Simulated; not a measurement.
Input (PBE/def2-TZVPD):

Input for the program:
```yaml
crystal:
  periodic: [false, false, false]
  atoms:
    - {symbol: Al, position_ang: [0.61554173, -0.06111989, -0.17309377]}
    - {symbol: F, position_ang: [-0.58758638, 1.05964830, -0.74219183]}
    - {symbol: F, position_ang: [-0.30152945, -0.97136402, 0.99221616]}
basis:
  gaussian:
    orbitals: def2-TZVPD
hamiltonian:
  xc: {name: PBE}
total_charge: -1
output: {forces: true}
```

End of the output:

```
integrals: 0.03 GiB planned
658 factors; their error is unknown
mean field: 0.29 GiB planned
mean field evaluation 1: about -12026.9971 eV, gradient 3.9e1 eV
mean field evaluation 2: about -12020.5356 eV, gradient 8.0e1 eV
mean field evaluation 4: about -12029.4547 eV, gradient 8.6e-1 eV
mean field evaluation 8: about -12029.4529 eV, gradient 6.6e-3 eV
mean field evaluation 16: about -12029.4529 eV, gradient 4.4e-6 eV
mean field -12029.45289578 eV, -442.0742400638 hartree, gradient 4.4e-6 eV, S^2 0.000000; 0 other end points of the search recorded, 0 dependent functions left out
the calculation of the forces begins
reference -12029.45293398 eV, -442.0742414679 hartree; 16, 16 occupied and 107, 107 virtual orbitals, 658 factors
Total energy: -12029.45293398 eV, -442.0742414679 hartree
Atom 0 at     0.615542    -0.061120    -0.173094 Å, force     0.091505    -0.009086    -0.025732 eV/Å
Atom 1 at    -0.587586     1.059648    -0.742192 Å, force    -0.065440     0.144326    -0.106503 eV/Å
Atom 2 at    -0.301529    -0.971364     0.992216 Å, force    -0.026065    -0.135240     0.132235 eV/Å
Dipole moment:    -0.338123     0.033574     0.095082 e Å
```
